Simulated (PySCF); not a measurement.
Gas-phase reaction: 3 AlH3.NH3 + N2 ⇌ 3 AlH + 5 NH3

Method: PySCF energies (xtb for GFN2) plus ideal-gas RRHO corrections (1 bar). † marks an energy on the PBE0/def2-TZVP geometry and frequencies; other levels use their own. All species are closed-shell singlets. Adducts (AlH3.NH3) have no counterpoise correction, and HF, PBE, BLYP, B3LYP and PBE0 lack dispersion. AlH3.NH3: computed as isolated molecules; such fragments, hydroxides, amides, oligomers or adducts are transient or little studied in the gas.

PBE0/def2-SVP† gives ΔH°(298 K) = 698 kJ.

### Question
What do GFN2-xTB, PBE/def2-TZVP†, ωB97X-V/def2-TZVP† give?

### Answer
GFN2-xTB: 960 kJ; PBE/def2-TZVP†: 590 kJ; ωB97X-V/def2-TZVP†: 679 kJ. For scale, ΔH°(298 K) is 698 kJ at this level, 626 kJ at ωB97M-V/def2-TZVP†, and runs from 554 to 960 kJ over the 20 levels computed.
